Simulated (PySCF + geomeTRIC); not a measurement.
All values below come from B3LYP-D3(BJ)/def2-TZVP (PySCF + geomeTRIC). fastk is a local helper that only speeds up exchange builds. No frequencies were computed at this level.

```python
import json, numpy as np
from pyscf import gto, dft
from fastk import lowrank_exchange
atoms = """
C      1.809555    -0.440956     0.503239
Si     0.005866     0.079560     0.222875
C     -1.120453    -1.415251    -0.132657
C     -0.153602     1.383281    -1.157104
S     -0.619567     0.985763     2.108124
H      2.224683    -0.909055    -0.383706
H      2.430106     0.415309     0.750195
H      1.889700    -1.148887     1.322793
H     -2.158153    -1.115228    -0.251592
H     -1.080518    -2.140318     0.675269
H     -0.818619    -1.919783    -1.045162
H      0.184736     0.984409    -2.108288
H     -1.183061     1.707157    -1.284772
H      0.441497     2.265127    -0.937415
H     -1.852170     1.268870     1.718200
"""
def scf(charge, spin, dm0=None):
    mol = gto.M(atom=atoms, basis='def2-tzvp', ecp={}, charge=charge, spin=spin, verbose=3, max_memory=3780)
    mf = dft.KS(mol, xc='b3lyp').density_fit(auxbasis="def2-universal-jkfit")
    mf.disp = 'd3bj'
    mf.grids.level = 3
    mf.conv_tol = 1e-8
    mf.max_cycle = 60
    mf.kernel(dm0)
    if not mf.converged:
        mf = mf.newton().run(mf.mo_coeff, mf.mo_occ).undo_soscf()
    return mf
mf = scf(0, 0)
from pyscf.geomopt.geometric_solver import kernel as optimize
path = []
done, mol = optimize(mf, maxsteps=80, assert_convergence=False, callback=lambda env: path.append((env["energy"], bool(env["g_scanner"].converged))))
res = dict(converged=bool(done and path[-1][1]), energy=path[-1][0], path=[e for e, c in path], xyz=mol.atom_coords(unit="Angstrom").tolist(), nao=mol.nao)
json.dump(res, open("result.json", "w"))
```

Output:

```
converged SCF energy = -808.230079493331
Geometry optimization cycle 1
converged SCF energy = -808.230079495574
cycle 1: E = -808.230079496  dE = -808.23  norm(grad) = 0.02917
Geometry optimization cycle 2
converged SCF energy = -808.231744228107
cycle 2: E = -808.231744228  dE = -0.00166473  norm(grad) = 0.00361822
Geometry optimization cycle 3
converged SCF energy = -808.231783693682
cycle 3: E = -808.231783694  dE = -3.94656e-05  norm(grad) = 0.00166581
Geometry optimization cycle 4
converged SCF energy = -808.231806344374
cycle 4: E = -808.231806344  dE = -2.26507e-05  norm(grad) = 0.000685966
Geometry optimization cycle 5
converged SCF energy = -808.231808522238
cycle 5: E = -808.231808522  dE = -2.17786e-06  norm(grad) = 0.000441561
Geometry optimization cycle 6
converged SCF energy = -808.23181037328
cycle 6: E = -808.231810373  dE = -1.85104e-06  norm(grad) = 0.00014156
Geometry optimization cycle 7
converged SCF energy = -808.231811076008
cycle 7: E = -808.231811076  dE = -7.02727e-07  norm(grad) = 0.000232215
Geometry optimization cycle 8
converged SCF energy = -808.231812543105
cycle 8: E = -808.231812543  dE = -1.4671e-06  norm(grad) = 0.000357909
Geometry optimization cycle 9
converged SCF energy = -808.231813285932
cycle 9: E = -808.231813286  dE = -7.42827e-07  norm(grad) = 0.000279069
Geometry optimization cycle 10
converged SCF energy = -808.231813540594
cycle 10: E = -808.231813541  dE = -2.54661e-07  norm(grad) = 9.94417e-05
Geometry optimization cycle 11
converged SCF energy = -808.23181354229
cycle 11: E = -808.231813542  dE = -1.69643e-09  norm(grad) = 3.57761e-05
<class 'geometric.internal.Distance'> : 14
<class 'geometric.internal.Angle'> : 25
<class 'geometric.internal.Dihedral'> : 30
<class 'geometric.internal.TranslationX'> : 1
<class 'geometric.internal.TranslationY'> : 1
<class 'geometric.internal.TranslationZ'> : 1
<class 'geometric.internal.RotationA'> : 1
<class 'geometric.internal.RotationB'> : 1
<class 'geometric.internal.RotationC'> : 1
Step    0 : Gradient = 7.532e-03/1.326e-02 (rms/max) Energy = -808.2300794956
Step    1 : Displace = 3.528e-02/4.731e-02 (rms/max) Trust = 1.000e-01 (=) Grad = 9.342e-04/2.334e-03 (rms/max) E (change) = -808.2317442281 (-1.665e-03) Quality = 1.033
Step    2 : Displace = 5.303e-03/9.572e-03 (rms/max) Trust = 1.414e-01 (+) Grad = 4.301e-04/1.220e-03 (rms/max) E (change) = -808.2317836937 (-3.947e-05) Quality = 1.547
Step    3 : Displace = 8.642e-03/1.687e-02 (rms/max) Trust = 2.000e-01 (+) Grad = 1.771e-04/3.455e-04 (rms/max) E (change) = -808.2318063444 (-2.265e-05) Quality = 1.122
Step    4 : Displace = 1.995e-03/3.365e-03 (rms/max) Trust = 2.828e-01 (+) Grad = 1.140e-04/2.232e-04 (rms/max) E (change) = -808.2318085222 (-2.178e-06) Quality = 1.758
Step    5 : Displace = 2.498e-03/4.340e-03 (rms/max) Trust = 3.000e-01 (+) Grad = 3.655e-05/6.226e-05 (rms/max) E (change) = -808.2318103733 (-1.851e-06) Quality = 1.554
Step    6 : Displace = 1.313e-03/2.381e-03 (rms/max) Trust = 3.000e-01 (=) Grad = 5.996e-05/1.196e-04 (rms/max) E (change) = -808.2318110760 (-7.027e-07) Quality = 2.073
Step    7 : Displace = 3.732e-03/6.405e-03 (rms/max) Trust = 3.000e-01 (=) Grad = 9.241e-05/1.997e-04 (rms/max) E (change) = -808.2318125431 (-1.467e-06) Quality = 1.664
Step    8 : Displace = 2.828e-03/4.446e-03 (rms/max) Trust = 3.000e-01 (=) Grad = 7.206e-05/1.526e-04 (rms/max) E (change) = -808.2318132859 (-7.428e-07) Quality = 1.498
Step    9 : Displace = 1.472e-03/2.302e-03 (rms/max) Trust = 3.000e-01 (=) Grad = 2.568e-05/4.762e-05 (rms/max) E (change) = -808.2318135406 (-2.547e-07) Quality = 1.066
Step   10 : Displace = 2.939e-04/5.838e-04 (rms/max) Trust = 3.000e-01 (=) Grad = 9.237e-06/2.152e-05 (rms/max) E (change) = -808.2318135423 (-1.696e-09) Quality = 0.033
Converged! =D
```

Cost: very roughly 7 core-minutes.
